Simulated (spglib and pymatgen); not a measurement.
Simulated powder pattern, Fe Kα, λ = 1.93735 Å (kinematic, ideal powder, no thermal factors, no anomalous dispersion; the 14 strongest lines at most, above 1 %, up to 2θ = 90°):

```
2θ (°)  I/Imax (%)
------  ----------
16.08           26
24.37           14
32.49           15
43.70          7.9
46.93           17
47.70           24
49.63           31
49.93          9.4
52.73          8.5
53.50          100
58.24           11
70.69           10
78.26           12
87.22           22
```

To which candidate does the pattern belong?
A) In2Pt3, P6₃/mmc (No. 194), a = b = 5.6177 Å, c = 13.8490 Å, α = β = 90.00°, γ = 120.00°
B) In2Te3, R-3m, hexagonal axes (No. 166), a = b = 4.3482 Å, c = 29.3671 Å, α = β = 90.00°, γ = 120.00°
C) InP, P6₃mc (No. 186), a = b = 4.1681 Å, c = 6.8400 Å, α = β = 90.00°, γ = 120.00°
D) Ga7Pt3, Im-3m (No. 229), a = b = c = 8.7984 Å, α = β = γ = 90.00°

A, In2Pt3, P6₃/mmc (No. 194), a = b = 5.6177 Å, c = 13.8490 Å, α = β = 90.00°, γ = 120.00°

Other candidates: In2Te3, DFT-relaxed, Materials Project mp-1068510; InP, DFT-relaxed, Materials Project mp-966800; Ga7Pt3, DFT-relaxed, Materials Project mp-1188512.

Coordinates from mp-510439 of the Materials Project (computed, not measured). Analysis: spglib and pymatgen, 0.01 Å.
